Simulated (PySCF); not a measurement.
Gas-phase reaction: 2 CS + 2 H ⇌ H₂S₂ + 2 C

Method: PySCF energies (xtb for GFN2) plus ideal-gas RRHO corrections (1 bar). † marks an energy on the PBE0/def2-TZVP geometry and frequencies; other levels use their own. 6-31G* has spherical d functions here. Open shells (unrestricted): H (multiplicity 2), C (multiplicity 3); the rest are closed-shell singlets. GFN2 has no spin-polarisation term. Spin-orbit splitting is ignored; it lowers the true energy and changes the entropy of C.

LDA/def2-TZVP† gives ΔH°(298 K) = 526 kJ.

Task: What do GFN2-xTB, HF/def2-TZVP†, HF/6-31G* give?

Result: GFN2-xTB: 607 kJ; HF/def2-TZVP†: 197 kJ; HF/6-31G*: 212 kJ. For scale, ΔH°(298 K) is 526 kJ at this level, 441 kJ at ωB97M-V/def2-TZVP†, and runs from 197 to 607 kJ over the 20 levels computed.
